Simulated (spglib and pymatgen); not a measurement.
# Tb$_{2}$MgSi$_{2}$ structure problem

Space group P4/mbm (No. 127); a = b = 7.195 Å, c = 4.222 Å, α = β = γ = 90.00°

```
atom  site  symmetry       x       y       z
----  ----  --------  ------  ------  ------
Tb      4h      m.2m  0.1787  0.3213  0.5000
Mg      2a     4/m..  0.0000  0.0000  0.0000
Si      4g      m.2m  0.3830  0.1170  0.0000
```

Question: Which reflections appear in the electron diffraction pattern down [1 -1 0]?

Answer: one of each Friedel pair, out to 0.71 1/Å (kinematic intensities, thin crystal, no double diffraction; above 0.5 % of the strongest):

```
hkl     g (1/Å)  d (Å)  I (%)
------  -------  -----  -----
110       0.197  5.087    9.0
001       0.237  4.222     19
111       0.308  3.249    1.2
1 1 -1    0.308  3.249    1.2
220       0.393  2.544     17
221       0.459  2.179    2.8
2 2 -1    0.459  2.179    2.8
002       0.474  2.111    100
112       0.513  1.950    2.4
1 1 -2    0.513  1.950    2.4
330       0.590  1.696     27
222       0.616  1.625    7.7
2 2 -2    0.616  1.625    7.7
331       0.635  1.574     25
3 3 -1    0.635  1.574     25
003       0.710  1.407    7.2
```

The structure is the DFT-relaxed one (GGA, GGA+U or r2SCAN) of Materials Project entry mp-1205816. By spglib and pymatgen, symprec 0.01 Å.
